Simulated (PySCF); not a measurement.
Gas-phase reaction: SnCl₂ + 2 CCl₃ ⇌ SnCl₄ + 2 CCl₂

Method: PySCF energies plus ideal-gas RRHO corrections (1 bar). † marks an energy on the PBE0/def2-TZVP geometry and frequencies. Open shells (unrestricted): CCl₃ (multiplicity 2); the rest are closed-shell singlets. B3LYP is the form with VWN-RPA correlation. Sn: scalar-relativistic def2 core potential, no spin-orbit coupling.

PBE0/def2-SVP† gives ΔH°(298 K) = 108 kJ.

Problem. What do BLYP/def2-TZVP†, LDA/def2-TZVP†, B3LYP/def2-TZVP† give?

Solution. BLYP/def2-TZVP†: 58 kJ; LDA/def2-TZVP†: 110 kJ; B3LYP/def2-TZVP†: 68 kJ. For scale, ΔH°(298 K) is 108 kJ at this level, 31 kJ at ωB97M-V/def2-TZVP†, and runs from 18 to 153 kJ over the 18 levels computed.
